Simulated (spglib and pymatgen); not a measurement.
**Li$_{3}$Au: a form to analyse**

Data:

```xyz
4
Lattice="-2.0261 2.0261 3.8011 2.0261 -2.0261 3.8011 2.0261 2.0261 -3.8011" Properties=species:S:1:pos:R:3 pbc="T T T"
Li     0.0000     2.0261     1.9005
Li     2.0261     0.0000     1.9005
Li     0.0000     0.0000     3.8011
Au     0.0000     0.0000     0.0000
```

Q: Find the space group, the conventional cell and the occupied Wyckoff positions.

A: Tetragonal, point group 4/mmm, Pearson symbol tI8; the primitive cell holds 4 atoms. Sites, in one of the equivalent choices of origin:

Space group I4/mmm (No. 139); a = b = 4.052 Å, c = 7.602 Å, α = β = γ = 90.00°

```json
[
 {"atom": "Li", "site": "4d", "symmetry": "-4m2", "x": "0.0000", "y": "0.5000", "z": "0.2500"},
 {"atom": "Li", "site": "2b", "symmetry": "4/mmm", "x": "0.0000", "y": "0.0000", "z": "0.5000"},
 {"atom": "Au", "site": "2a", "symmetry": "4/mmm", "x": "0.0000", "y": "0.0000", "z": "0.0000"}
]
```

Coordinates from mp-1185200 of the Materials Project (computed, not measured). By spglib and pymatgen, symprec 0.01 Å.
